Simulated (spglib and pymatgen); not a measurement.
EuAlSi: hexagonal, a = 4.2153 Å, b = 4.2153 Å, c = 4.4867 Å, α = 90.00°, β = 90.00°, γ = 120.00°.

**Question.** Give the spacings of the planes (1 2 -2) and (2 -1 -1) and the angle between them.

**Answer.** d(1 2 -2) = 1.175 Å, d(2 -1 -1) = 1.908 Å, angle between normals 61.6°; both lie in the zone [-4 -3 -5].

**Question.** Give the spacings of the planes (113) and (2 -1 1) and the angle between them.

**Answer.** d(113) = 1.220 Å, d(2 -1 1) = 1.908 Å, angle between normals 52.5°; both lie in the zone [4 5 -3].

**Question.** Give the spacings of the planes (3 -1 3) and (131) and the angle between them.

**Answer.** d(3 -1 3) = 1.014 Å, d(131) = 0.988 Å, angle between normals 63.3°; both lie in the zone [-1 0 1].

Structure: Materials Project mp-1225173, relaxed with DFT. (spglib and pymatgen; tolerance 0.01 Å.)
